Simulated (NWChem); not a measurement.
Isomers of C3H4N2, each optimised at PBE0/def2-SVP with NWChem, gas phase unless a solvent is named. Flexible species stand in one conformer each, which need not be the lowest.  Relative energies count from the lowest isomer at each level and are electronic, without zero-point energy, on those geometries.

A: C1=NCN=C1
B: c1c[nH]cn1
C: C/C=N/C#N
D: c1cn[nH]c1

### Question
Rank them by relative energy, r2SCAN/def2-TZVP (kcal/mol), lowest first.

### Answer
B (0.0), D (10.0), A (18.8), C (22.7)
